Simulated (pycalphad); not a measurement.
Effect of Cu content in Al-Li-Cu

Source of the numbers: pycalphad with the COST 507 light-alloy database (1999); pressure 1 atm. The data set is of 1999 and partly superseded. Amounts are mole fractions of atoms.

| alloy | liquidus (K) | first solid | solidus (K) | phases at 575 K |
|---|---|---|---|---|
| Al-0.56Li-0.1Cu (at.%) | 933 | fcc | 927 | fcc 1.00 |
| Al-0.56Li-0.42Cu (at.%) | 931 | fcc | 907 | fcc 0.99, ALCULI_TB 0.01 |
| Al-0.56Li-0.63Cu (at.%) | 930 | fcc | 894 | fcc 0.99, ALCULI_TB 0.01 |
| Al-0.56Li-0.84Cu (at.%) | ? | fcc | ? | ? |
| Al-0.56Li-1.26Cu (at.%) | 926 | fcc | 861 | fcc 0.97, ALCULI_TB 0.03 |
| Al-0.56Li-1.68Cu (at.%) | 924 | fcc | 843 | fcc 0.95, ALCULI_TB 0.03, ALCU_THETA 0.01 |

Q: Fill in the missing entries.

A: 
- Al-0.56Li-0.84Cu (at.%), liquidus (K): 929
- Al-0.56Li-0.84Cu (at.%), solidus (K): 882
- Al-0.56Li-0.84Cu (at.%), phases at 575 K: fcc 0.98, ALCULI_TB 0.02

Database names, with the compositions (at.%) that they take in these runs: ALCULI_TB: Al 60 Cu 32 Li 8; ALCU_THETA: Al 67 Cu 32.
